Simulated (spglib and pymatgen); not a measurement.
Here is the system:

```xyz
22
Lattice="-3.6398 5.2205 3.7631 3.6398 -5.2205 3.7631 3.6398 5.2205 -3.7631" Properties=species:S:1:pos:R:3 pbc="T T T"
Na     0.0000     0.0000     0.0000
Na     0.0000     5.2205     0.0000
Na     1.8199    -2.6103     1.8816
Na     1.8199     2.6103    -1.8816
Mg    -1.8199     2.6103     1.8816
Mg     1.8199     2.6103     1.8816
Fe     0.0000     0.0000     3.7631
Fe     3.6398     0.0000     0.0000
F      0.0000     0.9679     5.4938
F      3.6398     4.2526    -1.7307
F      3.6398    -0.9679     1.7307
F      0.0000     6.1884     2.0325
F      1.4387     1.2078     3.2572
F      2.2012     4.0127     0.5059
F     -1.4387     4.0127     3.2572
F      5.0785     1.2078     0.5059
F      1.4387    -1.2078     4.2691
F      2.2012     6.4284    -0.5059
F      2.2012     1.2078     0.5059
F      1.4387     4.0127     3.2572
F      3.6398     2.6103     2.6079
F      0.0000     2.6103     1.1553
```

Q: Reduce this cell to its standard setting and name the space group.

A: Orthorhombic, point group mmm, Pearson symbol oI44; the primitive cell holds 22 atoms. Sites, in one of the equivalent choices of origin:

Space group Imma (No. 74); a = 7.280 Å, b = 10.441 Å, c = 7.526 Å, α = 90.00°, β = 90.00°, γ = 90.00°

```json
[
 {"atom": "Na", "site": "4a", "symmetry": "2/m..", "x": "0.0000", "y": "0.0000", "z": "0.0000"},
 {"atom": "Na", "site": "4d", "symmetry": ".2/m.", "x": "0.2500", "y": "0.2500", "z": "0.7500"},
 {"atom": "Mg", "site": "4c", "symmetry": ".2/m.", "x": "0.2500", "y": "0.2500", "z": "0.2500"},
 {"atom": "Fe", "site": "4b", "symmetry": "2/m..", "x": "0.0000", "y": "0.0000", "z": "0.5000"},
 {"atom": "F", "site": "8h", "symmetry": "m..", "x": "0.0000", "y": "0.0927", "z": "0.7300"},
 {"atom": "F", "site": "16j", "symmetry": "1", "x": "0.3024", "y": "0.1157", "z": "0.0672"},
 {"atom": "F", "site": "4e", "symmetry": "mm2", "x": "0.0000", "y": "0.2500", "z": "0.1535"}
]
```

Coordinates from mp-1210436 of the Materials Project (computed, not measured). (spglib and pymatgen; tolerance 0.01 Å.)
